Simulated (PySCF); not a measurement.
Gas-phase reaction: 3 SiH2F + H3SiOH = SiF3OH + 3 SiH3

Method: PySCF energies plus ideal-gas RRHO corrections (1 bar). † marks an energy on the PBE0/def2-TZVP geometry and frequencies; other levels use their own. CCSD(T) freezes the core. 6-31G* has spherical d functions here. Open shells (unrestricted): SiH2F (multiplicity 2), SiH3 (multiplicity 2); the rest are closed-shell singlets. B3LYP is the form with VWN-RPA correlation. SiH2F, H3SiOH, SiF3OH: computed as isolated molecules; such fragments, hydroxides, amides, oligomers or adducts are transient or little studied in the gas. CCSD(T) isn't extrapolated to the basis-set limit.

```json
[
 {"level": "B3LYP/6-31G*", "ΔH°(298 K), kJ": "-139"},
 {"level": "B3LYP/def2-TZVP†", "ΔH°(298 K), kJ": "___"},
 {"level": "CCSD(T)/def2-SVP†", "ΔH°(298 K), kJ": "___"},
 {"level": "CCSD(T)/def2-TZVPP†", "ΔH°(298 K), kJ": "-138"},
 {"level": "HF/6-31G*", "ΔH°(298 K), kJ": "-154"},
 {"level": "HF/def2-TZVP†", "ΔH°(298 K), kJ": "-128"},
 {"level": "M06-2X/def2-TZVP†", "ΔH°(298 K), kJ": "-131"},
 {"level": "PBE/def2-TZVP†", "ΔH°(298 K), kJ": "-111"},
 {"level": "PBE0/def2-QZVP†", "ΔH°(298 K), kJ": "___"},
 {"level": "PBE0/def2-SVP†", "ΔH°(298 K), kJ": "___"},
 {"level": "r2SCAN/def2-TZVP†", "ΔH°(298 K), kJ": "-133"}
]
```

Task: Some entries are withheld; supply them.

Result: 
- B3LYP/def2-TZVP†, ΔH°(298 K), kJ: -111
- CCSD(T)/def2-SVP†, ΔH°(298 K), kJ: -148
- PBE0/def2-QZVP†, ΔH°(298 K), kJ: -121
- PBE0/def2-SVP†, ΔH°(298 K), kJ: -135
